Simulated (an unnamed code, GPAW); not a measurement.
# Polarising H-GaAs-Cl chair under Sb2Se3 quintuple layer, AA' with a field along the normal

The dipole of the cell at several fields, atoms fixed. What does the strongest field give, and what length does the slope stand for?

How it was computed: GPAW 26.7.0, plane waves (500 eV), PAW setups, PBE, 9×9 mesh, a dipole layer in the vacuum; geometry relaxed without an applied field with the unnamed code. The cell's area is 14.08 Å², and e/ε0 = 180.95 V Å.

What came out, but for one run:

| field (V/Å) | dipole (e Å) |
| --- | --- |
| −0.2 | −0.1697 |
| −0.1 | −0.0621 |
| −0.05 | −0.0085 |
| 0.05 | 0.0987 |
| 0.1 | 0.1522 |
| 0.2 | 0.2592 |
| 0.3 | ? |

**Question.** What is the dipole at 0.3 V/Å?

**Working.** A line through the 6 points has the slope α = 1.072 e Å per V/Å and the intercept p₀ = 0.0450 e Å (r.m.s. residual 1.6e−04). At 0.3 V/Å it gives p = 0.0450 + 1.072 × 0.3 = 0.3666 e Å; the run gives 0.3662 e Å, so the response stays linear to 0.1 % of the induced part. Dividing by ε0 and the area: α/(ε0 A) = 1.072 × 180.95 / 14.08 = 13.78 Å, against 13.24 Å between the outer nuclei.

**Limits.** This is the electronic response alone; ions that move would add to it in polar layers. No run was spin-polarised, so magnetic states weren't tested. Spin-orbit coupling is left out, which matters for the heavier atoms here.

Wall times in the study that this comes from, which may hold more runs than are used here (GaSb2AsHSe3Cl, 9 atoms), on shared hosts:

| program | run | level | k-mesh | cutoff | hardware | runs | wall time |
| --- | --- | --- | --- | --- | --- | --- | --- |
| unnamed code | cell relaxation | PBE+D3(BJ) | 9×9×1 | 420 eV | 4 threads of Arm Neoverse V2 | 1 | 1.9 min |
